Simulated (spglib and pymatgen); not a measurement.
Given:

```
CsCoNiF6
1.0
   -3.68192     3.70325     5.19165
    3.68192    -3.70325     5.19165
    3.68192     3.70325    -5.19165
Cs Co Ni F
2 2 2 12
Direct
  0.37207   0.62207   0.75000
  0.62793   0.37793   0.25000
  0.00000   0.00000   0.00000
  0.50000   0.00000   0.50000
  0.00000   0.00000   0.50000
  0.00000   0.50000   0.00000
  0.31853   0.06853   0.25000
  0.68147   0.93147   0.75000
  0.92704   0.67704   0.25000
  0.07296   0.32296   0.75000
  0.33041   0.69048   0.26155
  0.66959   0.30952   0.73845
  0.92893   0.06886   0.23845
  0.07107   0.93114   0.76155
  0.66959   0.93114   0.36007
  0.33041   0.06886   0.63993
  0.07107   0.30952   0.13993
  0.92893   0.69048   0.86007
```

Problem. Determine the space group and list the independent atoms.

Solution. Orthorhombic, point group mmm, Pearson symbol oI36; the primitive cell holds 18 atoms. Sites, in one of the equivalent choices of origin:

Space group Imma (No. 74); a = 7.3638 Å, b = 7.4065 Å, c = 10.3833 Å, α = β = γ = 90.00°

```
atom  site  symmetry       x       y       z
----  ----  --------  ------  ------  ------
Cs      4e       mm2  0.0000  0.2500  0.3779
Co      4a     2/m..  0.0000  0.0000  0.0000
Ni      4d     .2/m.  0.2500  0.2500  0.7500
F       4e       mm2  0.0000  0.2500  0.0685
F       4e       mm2  0.0000  0.2500  0.6770
F      16j         1  0.1892  0.5493  0.1203
```

Structure: Materials Project mp-1228915, relaxed with DFT. (spglib and pymatgen; tolerance 0.01 Å.)
